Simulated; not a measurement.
Unnamed-code run on InP (R3m, 2 atoms in the cell): self-consistent single point.

Method: LDA (PW92), PAW files made with PBE (plane waves; the unnamed code).

```yaml
crystal:
  lattice:
    - [0.00000, 2.92619, 2.92619]
    - [2.92619, 0.00000, 2.92619]
    - [2.92619, 2.92619, 0.00000]
  atoms:
    - { symbol: In, position: [0.00493, 0.00493, 0.00493] }
    - { symbol: P, position: [0.25000, 0.25000, 0.25000] }
```

Reference input (self-consistent single point, DFT, LDA (PW92), plane waves, PAW files made with PBE): basis.ecutwfc = 420 eV; kpoints.mp_grid.grid = 7 7 7; hamiltonian.xc = lda; hamiltonian.pseudopotentials = {kind: paw} (the program's default PAW files); scf.occupations.method = fermi_dirac; scf.occupations.width = 0.02 eV. This run's input differs from it in these lines:

Input for the unnamed code:
```diff
@@ -12,3 +12,3 @@
 kpoints:
-  mp_grid: { grid: [7, 7, 7] }
+  mp_grid: { grid: [9, 9, 9] }
 hamiltonian:
```

Log, with long lists cut:

```
SCF iter   1: F=—  HF=-6183.844866 eV  |F-HF|=—  |Δ(HF+E_count)|=         —  Δρ=3.24e-2  dr2=7.81e-1  ethr=3.10e-3  ⟨swp⟩=6.3  Hψ=7579  notcnv=0
all-band conjugate gradients solve this SCF's bands
preconditioner: auto → none
SCF iter   2: F=—  HF=-6183.614242 eV  |F-HF|=—  |Δ(HF+E_count)|=   2.31e-1  Δρ=1.52e-2  dr2=9.20e-2  ethr=3.10e-3  ⟨swp⟩=3.6  Hψ=2852  notcnv=0
SCF iter   3: F=—  HF=-6183.593754 eV  |F-HF|=—  |Δ(HF+E_count)|=   2.05e-2  Δρ=5.79e-3  dr2=1.23e-2  ethr=5.11e-4  ⟨swp⟩=2.4  Hψ=1825  notcnv=0
SCF iter   4: F=—  HF=-6183.591142 eV  |F-HF|=—  |Δ(HF+E_count)|=   2.61e-3  Δρ=6.91e-4  dr2=1.11e-4  ethr=6.86e-5  ⟨swp⟩=3.1  Hψ=2218  notcnv=0
SCF iter   5: F=—  HF=-6183.591116 eV  |F-HF|=—  |Δ(HF+E_count)|=   2.63e-5  Δρ=1.37e-4  dr2=5.38e-6  ethr=6.16e-7  ⟨swp⟩=2.0  Hψ=1863  notcnv=0
SCF iter   6: F=—  HF=-6183.591114 eV  |F-HF|=—  |Δ(HF+E_count)|=   2.34e-6  Δρ=1.79e-5  dr2=1.32e-7  ethr=2.99e-8  ⟨swp⟩=3.0  Hψ=1997  notcnv=0
SCF iter   7: F=-6183.591114 eV  HF=-6183.591114 eV  |F-HF|=1.95e-9  |Δ(HF+E_count)|=   1.26e-8  Δρ=1.78e-6  dr2=2.38e-9  ethr=5.56e-10  ⟨swp⟩=7.0  Hψ=5426  notcnv=0
SCF 1 converged in 7 iterations: F = -6183.591114 eV  dr2 = 2.38e-9
Free energy (F): -6183.591114 eV
Internal energy: -6183.591114 eV  (E = F + TS)
E sigma→0 (E₀):  -6183.591114 eV
Entropy (-TS):   -0.000000 eV (-0.000 meV/atom)
Fermi energy:    7.117306 eV
--- Forces (eV/Å), atoms counted from 1 ---
  atom   1  In    -0.25201811    -0.25201811    -0.25201811
  atom   2  P      0.25202120     0.25202120     0.25202120
--- Stress (GPa, compression-positive) ---
       -0.845189       0.781844       0.781844
        0.781844      -0.845189       0.781844
        0.781844       0.781844      -0.845189
  P = ⅓ Tr σ = -0.8452 GPa (-8.452 kbar)
  The stress holds the Pulay correction. Without it, at fixed plane waves, as pw.x and ABINIT print it: P = -0.8616 GPa
```

The run converged in 7 iterations. Against the reference run the free energy drops by 2.5 meV/atom, the pressure hardly changes (-0.86 to -0.85 GPa), the largest force stays at 0.437 eV/Å and the gap on the mesh hardly changes (0.448 to 0.450 eV).

The starting cell has typed, rounded lattice constants, without a prior relaxation at this level. Its lattice was rescaled by up to half a per cent. One atom was moved a little off its site on purpose. The unnamed code's pressure includes its estimate of the finite-basis (Pulay) stress.
